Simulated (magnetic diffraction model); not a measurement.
# CrBrCl₂ below its ordering temperature

Space group C2/m (no. 12), a = 12.1920 Å, b = 6.9160 Å, c = 7.1040 Å, β = 125.27°.

| site | atom | x | y | z |
| --- | --- | --- | --- | --- |
| 4i | Br | 0.1944 | 1/2 | 0.5609 |
| 4i | Cr | 0.6624 | 0 | 0.2311 |
| 4i | Cl | 0.8179 | 0 | 0.1944 |
| 4g | Cl | 0 | 0.2663 | 0 |

This is a made-up structure (elements placed in a structure type, unrelaxed), so the numbers test the method and describe no known phase.

Only Cr is taken to order (form factors of Cr3+); orders and moment sizes are assumed, and not adapted to the symmetry. Radiation: neutrons of λ = 2.52 Å, 1.5° to 50°; isotropic B of 0.56 Å² (Br), 0.42 Å² (Cr) and 0.55 Å² (Cl). Simulated constant-wavelength pattern: nuclear and magnetic terms add, the magnetic one as |2.695 fm × Σ f S⊥ exp(2πi Q·r) exp(−B s²)|², summed over all Q at one angle with the factor 1/(sin²θ cos θ). For a modulated order the moment at position r is S exp(−2πi k·r) + c.c., with S = m/2 for a sine wave of amplitude m and S = m(u + iv)/2 for moments turning in a plane, u and v being orthogonal unit vectors in it; the phase factor of the sum at Q = H + k is then exp(2πi H·r). Free-ion form factors, Sears's scattering lengths of 1992, no absorption; a label names one of the reflections at its angle. The strongest nuclear line in the range is 100, and lines under 0.2 are left out.

Above the ordering temperature:

```tsv
2θ (°)	index	I
25.09	(0 0 1)	40.2
25.25	(2 0 -1)	38.4
25.64	(1 1 0)	2.5
29.33	(2 0 0)	7.8
29.46	(1 1 -1)	52.5
41.55	(2 0 -2)	41.5
41.95	(1 1 1)	78.6
42.15	(3 1 -1)	41.0
42.74	(0 2 0)	34.3
49.38	(1 1 -2)	100.0
49.43	(2 0 1)	69.6
49.55	(3 1 -2)	54.5
49.69	(4 0 -1)	61.5
```

Below it (cell unchanged):

```
2θ (°)      I
 20.02   33.6
 24.07    3.6
 24.43   16.3
 25.09   40.2
 25.25   38.4
 25.64    2.5
 26.69    8.6
 26.88    3.7
 27.34    3.3
 27.74   14.9
 29.33    7.8
 29.46   52.5
 30.22   13.4
 32.58    6.6
 32.66    2.9
 37.38    3.7
 37.78    4.8
 41.55   41.5
 41.95   78.6
 42.15   41.0
 42.44    6.0
 42.50    6.0
 42.74   34.3
 44.76    7.9
 44.78    0.5
 46.02    2.4
 46.04    0.3
 46.41    3.1
 47.62    5.1
 48.99    0.5
 49.38  100.0
 49.43   69.6
 49.55   54.5
 49.65    1.2
 49.69   61.5
```

**Question.** Find the propagation vector, then choose among these models:
A. a sine wave with moments along [100] (amplitudes given), 2.84 μB on Cr; signs + at (0.6624, 0, 0.2311), − at (0.3376, 0, 0.7689)
B. moments turning in the plane of [010] and [001], 2.84 μB on Cr; signs + at (0.6624, 0, 0.2311), − at (0.3376, 0, 0.7689)
C. moments turning in the plane of [100] and [010], 2.84 μB on Cr; signs + at (0.6624, 0, 0.2311), − at (0.3376, 0, 0.7689)
D. moments turning in the plane of [001] and [100], 2.84 μB on Cr; signs + at (0.6624, 0, 0.2311), − at (0.3376, 0, 0.7689)

The new lines index as (0 0 4/5) at 20.02°, (2 0 -4/5) at 24.07°, (1 1 -1/5) at 24.43° and (2 0 -1/5) at 26.69°, that is as H ± k with k = (0 0 1/5). Satellites come in pairs about each point of the reciprocal lattice.

Magnetic intensity, observed (below minus above) and for each model:

| 2θ (°) | index | observed | A | B | C | D |
| --- | --- | --- | --- | --- | --- | --- |
| 20.02 | (0 0 4/5) | 33.6 | 16.8 | 22.4 | 33.6 | 16.8 |
| 24.43 | (1 1 -1/5) | 16.3 | 12.2 | 19.7 | 16.3 | 27.9 |
| 26.69 | (2 0 -1/5) | 8.6 | 1.4 | 14.2 | 8.6 | 7.2 |
| 27.74 | (1 1 1/5) | 14.9 | 9.8 | 16.8 | 14.9 | 19.0 |
| 30.22 | (0 0 6/5) | 13.4 | 6.7 | 8.9 | 13.4 | 6.7 |
| 32.58 | (2 0 1/5) | 6.6 | 2.1 | 9.0 | 6.6 | 4.5 |
| 42.44 | (3 1 -6/5) | 6.0 | 1.6 | 8.3 | 6.0 | 7.4 |
| 42.50 | (3 1 -4/5) | 6.0 | 1.6 | 9.4 | 6.0 | 7.4 |

Model C matches.

The structure used: k = (0 0 1/5), moments turning in the plane of [100] and [010], 2.84 μB on Cr; signs + at (0.6624, 0, 0.2311), − at (0.3376, 0, 0.7689).

[Logs are printed without paths, hosts, clocks, repeated set-up lines and the standing remarks that a program may print on its own settings, such as how far it seeks lower states.]
